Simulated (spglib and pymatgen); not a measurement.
# DyZn3: one structure

```yaml
crystal:
  lattice:
    - [6.61115, 0.00000, 0.00000]
    - [0.00000, 4.33949, 0.00000]
    - [0.00000, 0.00000, 9.98214]
  atoms:
    - { symbol: Dy, position: [0.27732, 0.25000, 0.65980] }
    - { symbol: Dy, position: [0.72268, 0.75000, 0.34020] }
    - { symbol: Dy, position: [0.22268, 0.75000, 0.15980] }
    - { symbol: Dy, position: [0.77732, 0.25000, 0.84020] }
    - { symbol: Zn, position: [0.53723, 0.25000, 0.10714] }
    - { symbol: Zn, position: [0.46277, 0.75000, 0.89286] }
    - { symbol: Zn, position: [0.96277, 0.75000, 0.60714] }
    - { symbol: Zn, position: [0.03723, 0.25000, 0.39286] }
    - { symbol: Zn, position: [0.27643, 0.75000, 0.45462] }
    - { symbol: Zn, position: [0.72357, 0.25000, 0.54538] }
    - { symbol: Zn, position: [0.22357, 0.25000, 0.95462] }
    - { symbol: Zn, position: [0.77643, 0.75000, 0.04538] }
    - { symbol: Zn, position: [0.58139, 0.75000, 0.64504] }
    - { symbol: Zn, position: [0.41861, 0.25000, 0.35496] }
    - { symbol: Zn, position: [0.91861, 0.25000, 0.14504] }
    - { symbol: Zn, position: [0.08139, 0.75000, 0.85496] }
```

Give the reciprocal lattice vectors (with 2π) and the volume of the Brillouin zone.

rows in 1/Å:
```
0.9504  0.0000  0.0000
0.0000  1.4479  0.0000
0.0000  0.0000  0.6294
```

Zone volume 0.8662 Å⁻³.

Reduce the Γ-centred 6×8×4 Monkhorst–Pack mesh by symmetry and time reversal: how many points are left?

60 of 192.

Coordinates from mp-30626 of the Materials Project (computed, not measured). Analysis: spglib and pymatgen, 0.01 Å.
